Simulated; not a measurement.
# Zn2Sn (model cell, started as cuprite): phonons and vibrational spectra

How does Zn2Sn (model cell, started as cuprite) vibrate, and is this structure a minimum?

Calculated with an electronic-structure code; DFT PBEsol, scalar-relativistic, plane waves, norm-conserving pseudopotentials.

Report form: the programs' logs are mostly left out.

The structure was built from a prototype and need not be the compound's stable phase.

In doubt: the program warns that the response may not be converged on this k-mesh (step 4), which bears on the force constants and all frequencies.

## (1) Starting point

Symmetry: Pn-3m, No. 224, cubic system. The conventional cell has a = 5.975 Å, b = 5.975 Å, c = 5.975 Å, α = 90.00°, β = 90.00°, γ = 90.00°. Sn has 4 Zn at 2.59 Å nearest. Zn has 2 Sn at 2.59 Å nearest. Farther neighbours are not listed.

As a file:

```cif
data_structure
_symmetry_space_group_name_H-M 'P 1'
_symmetry_Int_Tables_number 1
_cell_length_a 5.9749
_cell_length_b 5.9749
_cell_length_c 5.9749
_cell_angle_alpha 90.000
_cell_angle_beta 90.000
_cell_angle_gamma 90.000
_cell_volume 213.30
loop_
_atom_site_label
_atom_site_type_symbol
_atom_site_fract_x
_atom_site_fract_y
_atom_site_fract_z
_atom_site_occupancy
Sn1 Sn 0.00000 0.00000 0.00000 1
Sn2 Sn 0.50000 0.50000 0.50000 1
Zn3 Zn 0.25000 0.25000 0.25000 1
Zn4 Zn 0.75000 0.75000 0.25000 1
Zn5 Zn 0.75000 0.25000 0.75000 1
Zn6 Zn 0.25000 0.75000 0.75000 1
```

## (2) Bringing the structure to rest

Harmonic phonons are second derivatives at a point where the forces vanish, and they are wanted at zero stress, so atoms and cell are relaxed first.

Contents of input.yaml:

```yaml
crystal:
  lattice:
    - [5.97488, 0.0, 0.0]
    - [0.0, 5.97488, 0.0]
    - [0.0, 0.0, 5.97488]
  atoms:
    - { symbol: Sn, position: [0.0, 0.0, 0.0] }
    - { symbol: Sn, position: [0.5, 0.5, 0.5] }
    - { symbol: Zn, position: [0.25, 0.25, 0.25] }
    - { symbol: Zn, position: [0.75, 0.75, 0.25] }
    - { symbol: Zn, position: [0.75, 0.25, 0.75] }
    - { symbol: Zn, position: [0.25, 0.75, 0.75] }
kpoints:
  mp_grid: { grid: [4, 4, 4] }
hamiltonian:
  xc: pbesol
  pseudopotentials: { kind: nc }
scf:
  occupations: { method: gaussian, width: 0.02 }
output:
  forces: true
  stress: true
  eigenvalues: true
relax:
  adjacent_minimum: "off"
  f_tol: 0.005
  max_steps: 80
  cell: { stress_tol: 0.05 }
```

Command:

```sh
$ dft run input.yaml --threads 8 --pin off --max-ram 14336MiB --backend cpu --events-out ev --progress --plain --runs-dir out
```

The job ended after 16 s (8 threads of Arm Neoverse V2, shared host; peak memory 2.3 GiB; 2 min of CPU time).

Step by step:

```
step  energy less that of the first step (eV)  largest force component (eV/Å)  pressure (GPa)  volume (Å³)
   1                                   0.0000                          0.0000           -1.73       213.30
   2                                  -0.0837                          0.0000           -0.11       199.58
   3                                  -0.0840                          0.0000            0.02       198.74
  4*                                  -0.0838                          0.0000            0.01       198.74
```

Relaxation steps marked * repeat the geometry before them on a plane-wave basis chosen anew for their cell, so energy and pressure can jump there.

The run keeps the 48 symmetry operations that it works with, so distortions that break them were not tested.

```csv
"conventional cell, symmetrised",before,after,change
a (Å),5.975,5.836,-2.3 %
b (Å),5.975,5.836,-2.3 %
c (Å),5.975,5.836,-2.3 %
volume (Å³/atom),35.55,33.12,-6.8 %
```

The relaxed structure:

```xyz
6
Lattice="5.8357 0.0000 0.0000 0.0000 5.8357 0.0000 0.0000 0.0000 5.8357" Properties=species:S:1:pos:R:3 pbc="T T T"
Sn    0.0000    0.0000    0.0000
Sn    2.9179    2.9179    2.9179
Zn    1.4589    1.4589    1.4589
Zn    4.3768    4.3768    1.4589
Zn    4.3768    1.4589    4.3768
Zn    1.4589    4.3768    4.3768
```

This step gave:

| Item | Value |
| --- | --- |
| pressure | 0.01496 GPa |
| gap on the k-mesh | 0.7764 eV |
| volume per atom | 33.12 Å³ |
| direct gap on mesh | 0.8013 eV |

In this step the volume went from 35.55 to 33.12 Å³/atom.

## (3) Relaxing to small forces for the phonons

Phonons need a cell at rest on their own settings, so the relaxation is repeated with tight tolerances on forces and stress, using the mesh and the filling of the phonon run that follows.

input.yaml, the sections that differ from step 2:

```yaml
crystal:
  lattice:
    - [5.835742824, 0.0, 0.0]
    - [0.0, 5.835742824, 0.0]
    - [0.0, 0.0, 5.835742824]
  atoms:
    - { symbol: Sn, position: [0.0, 0.0, 0.0] }
    - { symbol: Sn, position: [0.5, 0.5, 0.5] }
    - { symbol: Zn, position: [0.25, 0.25, 0.25] }
    - { symbol: Zn, position: [0.75, 0.75, 0.25] }
    - { symbol: Zn, position: [0.75, 0.25, 0.75] }
    - { symbol: Zn, position: [0.25, 0.75, 0.75] }
scf:
  occupations: { method: fixed }
relax:
  adjacent_minimum: "off"
  f_tol: 0.001
  max_steps: 60
  cell: { stress_tol: 0.01 }
# kpoints, hamiltonian, output: as in step 2
```

Wall time 12 s (8 threads); peak memory 2.2 GiB.

Little changed from the start: no atom moved by 0.005 Å and no cell edge by 0.1 %.

This step gave:

```yaml
pressure: 0.001669 GPa
gap_on_the_k_mesh: 0.7772 eV
volume_per_atom: 33.14 Å³
direct_gap_on_mesh: 0.8021 eV
```

The forces vanish by symmetry and the pressure is 0.002 GPa, within the tolerances set. The cell now holds 33.14 Å³/atom.

## (4) Linear response at the zone centre

The zone centre comes first: it holds the modes that light can see, as far as symmetry allows. The response to a homogeneous field gives the Born charges and the dielectric tensor, and its change with displacement the Raman tensors.

Changes to input.yaml since step 3:

```diff
@@ -2,5 +2,5 @@
   lattice:
-    - [5.835742824, 0.0, 0.0]
-    - [0.0, 5.835742824, 0.0]
-    - [0.0, 0.0, 5.835742824]
+    - [5.8366250574, 0.0, 0.0]
+    - [0.0, 5.8366250574, 0.0]
+    - [0.0, 0.0, 5.8366250574]
   atoms:
@@ -20,9 +20,7 @@
 output:
-  forces: true
-  stress: true
   eigenvalues: true
-relax:
-  adjacent_minimum: "off"
-  f_tol: 0.001
-  max_steps: 60
-  cell: { stress_tol: 0.01 }
+phonons:
+  method: dfpt
+  dielectric: true
+  rigid_motions: translations
+  raman: true
```

The job ended after 10 min (8 threads; peak memory 6 GiB; 77 min of CPU time).

This step gave:

- sum-rule residual before enforcement: 1.66e-4 eV/Å²
- miss of the charge sum rule: 0.03998 e
- estimated error of the dielectric tensor: 0.1001
- estimated error of the Born charges: 0.03857 e
- point group: m-3m
- highest optical mode at the zone centre (no LO-TO term): 265.5 cm⁻¹
- lowest optical zone-centre mode: -15.61 cm⁻¹
- mean high-frequency dielectric constant: 13.80
- largest Born charge (third of the trace): -1.282 e
- top of the zone-centre spectrum with the field: 271.4 cm⁻¹

Without the LO-TO term. Patterns of degenerate modes are one choice out of their space. The modes at Γ (shares of kinetic energy by element, %) (negative means imaginary):

| mode | frequency (cm⁻¹) | symmetry | Sn % | Zn % |
| --- | --- | --- | --- | --- |
| 1 | -15.6 | T2u | 0 | 100 |
| 2 | -15.6 | T2u | 0 | 100 |
| 3 | -15.6 | T2u | 0 | 100 |
| 4 | 0.0 | acoustic | 48 | 52 |
| 5 | 0.0 | acoustic | 48 | 52 |
| 6 | 0.0 | acoustic | 48 | 52 |
| 7 | 58.0 | T1u | 25 | 75 |
| 8 | 58.0 | T1u | 25 | 75 |
| 9 | 58.0 | T1u | 25 | 75 |
| 10 | 86.6 | Eu | 0 | 100 |
| 11 | 86.6 | Eu | 0 | 100 |
| 12 | 132.8 | T2g | 100 | 0 |
| 13 | 132.8 | T2g | 100 | 0 |
| 14 | 132.8 | T2g | 100 | 0 |
| 15 | 233.9 | A2u | 0 | 100 |
| 16 | 265.5 | T1u | 28 | 72 |
| 17 | 265.5 | T1u | 28 | 72 |
| 18 | 265.5 | T1u | 28 | 72 |

Displacements in mode 1 (-15.6 cm⁻¹), the largest set to 1:
```
Sn1  0.00  0.00  0.00
Sn2  0.00  0.00  0.00
Zn3  0.49  0.51 -1.00
Zn4  0.19  0.81  1.00
Zn5 -0.19 -0.51 -0.32
Zn6 -0.49 -0.81  0.32
```

Displacements in mode 7 (58.0 cm⁻¹), the largest set to 1:
```
Sn1  0.38 -0.47 -0.17
Sn2  0.38 -0.47 -0.17
Zn3 -0.98  0.64  0.06
Zn4 -0.65  0.97  0.24
Zn5 -0.04  0.22  1.00
Zn6  0.29 -0.11 -0.70
```

Optical modes at the zone centre, without and with the macroscopic field of the longitudinal modes; each column is sorted by frequency, so a row need not hold one and the same mode. Modes with and without the field, by row:

| rank among optical modes | no field (cm⁻¹) | q along (1, 0, 0) (cm⁻¹) |
| --- | --- | --- |
| 1 | -15.6 | -15.6 |
| 2 | -15.6 | -15.6 |
| 3 | -15.6 | -15.6 |
| 4 | 58 | 58 |
| 5 | 58 | 58 |
| 6 | 58 | 59.8 |
| 7 | 86.6 | 86.6 |
| 8 | 86.6 | 86.6 |
| 9 | 132.8 | 132.8 |
| 10 | 132.8 | 132.8 |
| 11 | 132.8 | 132.8 |
| 12 | 233.9 | 233.9 |
| 13 | 265.5 | 265.5 |
| 14 | 265.5 | 265.5 |
| 15 | 265.5 | 271.4 |

Born charge (rows field, columns displacement) (e), principal values of the symmetric part by kind of site:

```
atom  atoms with these values    low  middle   high   mean
 Sn1                        2  -1.28   -1.28  -1.28  -1.28
 Zn3                        4  -0.41   -0.41   2.74   0.64
```

In full for Zn3:

```
0.64 1.05 1.05
1.05 0.64 1.05
1.05 1.05 0.64
```

High-frequency dielectric tensor:

```
13.80  0.00  0.00
 0.00 13.80  0.00
 0.00  0.00 13.80
```

Transverse modes; imaginary modes are left out. Infrared lines, with heights relative to the strongest:

```
position (cm⁻¹)  label  relative intensity
             58    T1u                 6.9
             87     Eu                 0.0
            133    T2g                 0.0
            234    A2u                 0.0
            266    T1u                 100
```

Activity x (w_L - w)^4 (n + 1)/w, 532 nm, 300 K; imaginary modes are left out; the tensors are static ones, while 532 nm light lies above the computed direct gap, where resonance would change the heights; modes without the macroscopic field alone. Raman lines, with heights relative to the strongest:

```csv
position (cm⁻¹),label,relative intensity
58,T1u,0.0
87,Eu,0.0
133,T2g,100
234,A2u,0.0
266,T1u,0.0
```

Before it was imposed, the acoustic sum rule was missed by 1.7e-4 eV/Å² and the charge sum rule by 0.040 e. The charge miss is large and points to the mesh or the basis. The lowest optical mode is imaginary, 15.6i cm⁻¹, so the energy falls along it.

The log warns of the k mesh: “the force constants stand on the 4×4×4 k-mesh, whose period is 8.42 times the interband length at k = (0.0000, 0.0000, 0.0000), direct gap 0.802 eV, under 14: take them and everything formed from them as unconverged”.

## (5) Phonons on a q mesh

Stability and thermal properties need the whole zone. Linear response on a 2×2×2 q mesh gives force constants as far as a supercell of that size would, and the tensors from the zone-centre run are typed in so that the long-range dipole term is interpolated apart.

input.yaml, the sections that differ from step 4:

```yaml
phonons:
  method: dfpt
  qmesh: [2, 2, 2]
  temperatures: { t_max: 1000, t_step: 50 }
  qpath:
    path:
      - [[0.0, 0.0, 0.0], [0.0, 0.5, 0.0], [0.5, 0.5, 0.0], [0.0, 0.0, 0.0], [0.5, 0.5, 0.5], [0.0, 0.5, 0.0]]
      - [[0.5, 0.5, 0.5], [0.5, 0.5, 0.0]]
    npoints: 10
  non_analytic_term:
    high_frequency_dielectric_tensor: [[13.7954, 0.0, 0.0], [0.0, 13.7954, 0.0], [0.0, 0.0, 13.7954]]
    born_effective_charges:
      - { species: Sn, tensor: [[-1.2821, 0.0, 0.0], [0.0, -1.2821, 0.0], [0.0, 0.0, -1.2821]] }
      - { species: Sn, tensor: [[-1.2821, 0.0, 0.0], [0.0, -1.2821, 0.0], [0.0, 0.0, -1.2821]] }
      - { species: Zn, tensor: [[0.641, 1.0477, 1.0477], [1.0477, 0.641, 1.0477], [1.0477, 1.0477, 0.641]] }
      - { species: Zn, tensor: [[0.641, 1.0477, -1.0477], [1.0477, 0.641, -1.0477], [-1.0477, -1.0477, 0.641]] }
      - { species: Zn, tensor: [[0.641, -1.0477, 1.0477], [-1.0477, 0.641, -1.0477], [1.0477, -1.0477, 0.641]] }
      - { species: Zn, tensor: [[0.641, -1.0477, -1.0477], [-1.0477, 0.641, 1.0477], [-1.0477, 1.0477, 0.641]] }
    source: "zone-centre run at this cell"
# crystal, kpoints, hamiltonian, scf, output: as in step 4
```

Run time: 5.6 min. Hardware: 8 threads; peak memory 5.6 GiB.

Numbers from this step:

| Item | Value |
| --- | --- |
| sum-rule residual before enforcement | 4.09e-5 eV/Å² |
| lowest frequency on the path | -28.63 cm⁻¹ |
| highest frequency on the path or at a solved wavevector | 271.4 cm⁻¹ |
| lowest mode on the q mesh (acoustic modes at Γ apart) | -28.63 cm⁻¹ |

Frequencies (cm⁻¹) solved at each irreducible wavevector; negative means imaginary. Frequencies by wavevector, by row:

```
q in reciprocal lattice units  star  mode 1  mode 2  mode 3  mode 4  mode 16  mode 17  mode 18
                        0 0 0     1   -15.6   -15.6   -15.6       0    265.5    265.5    265.5
                     0 0 -0.5     3   -18.3   -18.3      34      34    256.5    264.5    264.5
                  0 -0.5 -0.5     3   -21.2   -21.2    28.9    28.9    256.3    264.1    264.1
               -0.5 -0.5 -0.5     1   -28.6   -28.6   -28.6    18.7    266.8    266.8    266.8
```

Interpolated from a 2×2×2 q mesh, with the LO-TO term (at Γ the limit along the path; where Γ stands inside the path, tables give the limit on arrival). Phonon branches along the path, in cm⁻¹:

| point | branch 1 | branch 2 | branch 3 | branch 4 | branch 15 | branch 16 | branch 17 | branch 18 |
| --- | --- | --- | --- | --- | --- | --- | --- | --- |
| Γ | -16 | -16 | -16 | 0 | 234 | 266 | 266 | 271 |
| halfway | -14 | -14 | 19 | 19 | 242 | 265 | 265 | 268 |
| X | -18 | -18 | 34 | 34 | 256 | 256 | 264 | 264 |
| halfway | -15 | -15 | 24 | 24 | 256 | 256 | 264 | 264 |
| M | -21 | -21 | 29 | 29 | 256 | 256 | 264 | 264 |
| halfway | -20 | -8 | 20 | 23 | 247 | 264 | 265 | 265 |
| Γ | -16 | -16 | -16 | 0 | 234 | 266 | 266 | 271 |
| halfway | -21 | -21 | -12 | 42 | 248 | 261 | 265 | 265 |
| R | -29 | -29 | -29 | 19 | 234 | 267 | 267 | 267 |
| halfway | -22 | -17 | 21 | 25 | 248 | 261 | 265 | 266 |
| X | -18 | -18 | 34 | 34 | 256 | 256 | 264 | 264 |
| jump to R | -29 | -29 | -29 | 19 | 234 | 267 | 267 | 267 |
| halfway | -24 | -24 | 23 | 23 | 243 | 264 | 266 | 266 |
| M | -21 | -21 | 29 | 29 | 256 | 256 | 264 | 264 |

Tetrahedra on a 12×12×12 mesh, mean over bins of 5 cm-1. Interpolated from a 2×2×2 q mesh. Phonon density of states against wavenumber; read off at these points:

```csv
wavenumber (cm⁻¹),phonon density of states (1/cm⁻¹/cell)
-28,0.0138
-18,0.168
-12,0.101
2,0.0145
18,0.0713
28,0.146
38,0.162
42,0.122
52,0.195
58,0.113
72,0.147
88,0.0195
102,0.0316
118,0.0383
128,0.0128
138,0.311
142,0.0712
158,0
172,0
188,0
202,0
218,0
228,0
242,0.0321
258,0.0605
262,0.341
272,0.00162
```

The partial phonon density of states has structure finer than the step of the table below, so its rows give means over 10 cm⁻¹, whole bins alone (the curve runs from -37.7 to 289 cm⁻¹). Peaks (cm⁻¹: height): Sn -19.3: 0.0729, 138.8: 0.262, 264.1: 0.103; Zn -19.3: 0.0932, 40.3: 0.133, 52.6: 0.141, 75.2: 0.144, 264.1: 0.286.

Phonopy on the run's constants, 9x9x9 mesh, Gaussian sigma 2.3 cm-1. Interpolated from a 2×2×2 q mesh. Partial phonon density of states against wavenumber; means over each step; values in 1/cm⁻¹/cell:

```
wavenumber (cm⁻¹)       Sn       Zn
              -30  0.00537  0.00855
              -20   0.0574   0.0752
              -10   0.0276   0.0398
                0  0.00335  0.00738
               10  0.00274   0.0217
               20  0.00782   0.0832
               30   0.0129    0.106
               40   0.0151    0.117
               50   0.0188    0.122
               60   0.0221   0.0964
               70   0.0243    0.113
               80   0.0189   0.0757
               90  0.00991  0.00737
              100   0.0180  0.00547
              110   0.0307  0.00637
              120   0.0264  0.00369
              130   0.0401   6.9e-4
              140    0.165  0.00106
              150  0.00210   1.8e-5
              160        0        0
              170        0        0
              180        0        0
              190        0        0
              200        0        0
              210        0        0
              220        0        0
              230   4.4e-5  0.00141
              240  0.00220   0.0227
              250   0.0102   0.0575
              260   0.0460    0.139
              270   0.0323   0.0881
              280   3.0e-5   8.3e-5
```

Symmetry leaves 4 wavevectors to solve. The lowest mode among them, the acoustic zeros apart, lies at q = (-0.5, -0.5, -0.5) and is imaginary, 28.6i cm⁻¹, so the energy falls along it.

## (6) Summary of results

```
space group after relaxation (within 0.01 Å)            : Pn-3m
volume per atom                                         : 33.1 Å³
gap on the k-mesh                                       : 0.777 eV
highest optical mode at the zone centre (no LO-TO term) : 266 cm⁻¹
top of the zone-centre spectrum with the field          : 271 cm⁻¹
lowest optical zone-centre mode                         : -15.6 cm⁻¹
mean high-frequency dielectric constant                 : 13.8
largest Born charge (third of the trace)                : -1.28 e
lowest mode on the q mesh (acoustic modes at Γ apart)   : -28.6 cm⁻¹
highest frequency on the path or at a solved wavevector : 271 cm⁻¹
imaginary modes on the 2×2×2 q mesh                     : yes
```

Modes are clearly imaginary (beyond 10i cm⁻¹) at 4 of the 4 irreducible wavevectors, most at q = (-0.5, -0.5, -0.5) (28.6i cm⁻¹), so this structure is not a minimum of the energy. Without the field, the optical modes at Γ span -16 to 266 cm⁻¹ (negative means imaginary). The highest mode in this list at Γ, 265.5 cm⁻¹, is mostly motion of Zn (72 % of the kinetic energy). With the macroscopic field of the longitudinal modes the top of the zone-centre spectrum lies at 271 cm⁻¹, against 266 cm⁻¹ without it. Among the real modes, the strongest infrared line is at 266 cm⁻¹. Averaged over orientations, the strongest Raman line at 532 nm and 300 K is at 133 cm⁻¹. The tensors are the static, non-resonant ones, while 532 nm light (2.33 eV) lies above the computed gap. With the field response the log warns that the k mesh is coarse for the force constants too, so the frequencies may not be converged. The program warns that the interpolation holds no quadrupole term, so branches close to Γ can be off in this crystal. Spin-orbit coupling is left out, which can matter for the heavy elements here. The starting cell was built on a prototype and not taken from a measurement, so the phase need not exist. These are harmonic frequencies at zero temperature: anharmonic shifts, linewidths and thermal expansion are left out.

[Logs are printed without paths, hosts, clocks, repeated set-up lines and the standing remarks that a program may print on its own settings, such as how far it seeks lower states.]

[Hosts, paths, dates, database ids (printed as entryN), source tags and the programs' standing remarks are cut or masked in the printed files.]
